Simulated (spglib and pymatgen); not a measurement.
Simulated powder pattern, Co Kα, λ = 1.79026 Å (kinematic, ideal powder, no thermal factors, no anomalous dispersion; the 14 strongest lines at most, above 1 %, up to 2θ = 90°):

```tsv
2θ (°)	I/Imax (%)
22.32	99
29.84	100
31.78	40
44.15	47
45.56	14
51.30	36
51.70	12
55.41	17
56.99	17
61.98	13
65.31	21
74.46	17
75.49	12
75.82	22
```

Q: To which candidate does the pattern belong?
A. LiTaO3, R3c, hexagonal axes (No. 161), a = b = 5.1340 Å, c = 13.8163 Å, α = β = 90.00°, γ = 120.00°
B. BaWO4, I4₁/a, origin choice 1 (No. 88), a = b = 5.6667 Å, c = 12.7385 Å, α = β = γ = 90.00°
C. CaWO4, C2/c (No. 15), a = 7.4117 Å, b = 11.3744 Å, c = 5.2882 Å, α = γ = 90.00°, β = 133.01°
D. Li4WO5, I4 (No. 79), a = b = 6.5395 Å, c = 4.1057 Å, α = β = γ = 90.00°

A: D, Li4WO5, I4 (No. 79), a = b = 6.5395 Å, c = 4.1057 Å, α = β = γ = 90.00°

Other candidates: CaWO4, DFT-relaxed, Materials Project mp-1103190; BaWO4, DFT-relaxed, Materials Project mp-19048; LiTaO3, DFT-relaxed, Materials Project mp-3666.

Structure: Materials Project mp-690542, relaxed with DFT. By spglib and pymatgen, symprec 0.01 Å.
